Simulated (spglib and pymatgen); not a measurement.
Total pair distribution g(r) of the ideal crystal, all pairs weighted alike, broadened by a Gaussian of σ = 0.08 Å:

(r (Å), g(r)): (2.1, 0.00); (2.2, 0.09); (2.3, 1.06); (2.4, 3.08); (2.5, 2.37); (2.6, 0.73); (2.7, 0.62); (2.8, 1.24); (2.9, 2.54); (3.0, 4.04); (3.1, 1.99); (3.2, 0.65); (3.3, 1.09); (3.4, 0.68); (3.5, 0.10); (3.6, 0.00); (3.7, 0.00); (3.8, 0.02); (3.9, 0.29); (4.0, 1.09); (4.1, 1.05); (4.2, 0.65); (4.3, 0.89); (4.4, 0.94); (4.5, 1.04); (4.6, 1.69); (4.7, 1.44); (4.8, 1.23); (4.9, 1.24); (5.0, 1.03); (5.1, 1.20); (5.2, 1.51); (5.3, 1.46); (5.4, 0.87); (5.5, 0.43); (5.6, 1.03); (5.7, 1.17); (5.8, 0.80); (5.9, 1.06); (6.0, 1.03)

Question: Which structure gives this pair distribution?
A) Dy3(Si3Pd10)2, Fm-3m (No. 225), a = b = c = 12.2198 Å, α = β = γ = 90.00°
B) Ca4Si3Pd4, C2/c (No. 15), a = 20.8795 Å, b = 5.6914 Å, c = 7.8170 Å, α = γ = 90.00°, β = 109.25°
C) Pr2Si3Pd, P6₃/mmc (No. 194), a = b = 8.2889 Å, c = 8.6064 Å, α = β = 90.00°, γ = 120.00°
D) Nd2Si3Pd, P6₃/mmc (No. 194), a = b = 8.2472 Å, c = 8.5215 Å, α = β = 90.00°, γ = 120.00°

Answer: A, Dy3(Si3Pd10)2, Fm-3m (No. 225), a = b = c = 12.2198 Å, α = β = γ = 90.00°

Other candidates: Ca4Si3Pd4, DFT-relaxed, Materials Project mp-17185; Nd2Si3Pd, DFT-relaxed, Materials Project mp-1210018; Pr2Si3Pd, DFT-relaxed, Materials Project mp-1209411.

Structure: Materials Project mp-1213199, relaxed with DFT. Worked out with spglib and pymatgen to 0.01 Å.
